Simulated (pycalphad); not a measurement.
Source of the numbers: pycalphad with the COST 507 light-alloy database (1999); pressure 1 atm. These are 1990s assessments: newer ones move some temperatures and phases. Phase fractions are per mole of atoms.

Q: Give the equilibrium state of Al-55.46W (wt.%) at 650 K.

A: AL5W, fraction 0.864, with 57.7 W wt.%; AL12W, fraction 0.136, with 36.2 W wt.%.

Q: Give the equilibrium state of Al-55.46W (wt.%) at 1050 K.

A: 
```
T = 1050.00 K, P = 101325 Pa, N = 1 mol of atoms
G = -53391 J/mol, H = 13357 J/mol, S = 63.57 J/(mol K)  (SER reference)
chemical potentials (J/mol): Al -46402, W -91637
phase             fraction      x(Al)       x(W)
AL5W                0.9266     0.8333     0.1667
LIQUID              0.0734     0.9992   0.000825
```

Database names, with the compositions (at.%) that they take in these runs: AL5W: Al 83 W 17; AL12W: Al 92 W 8.
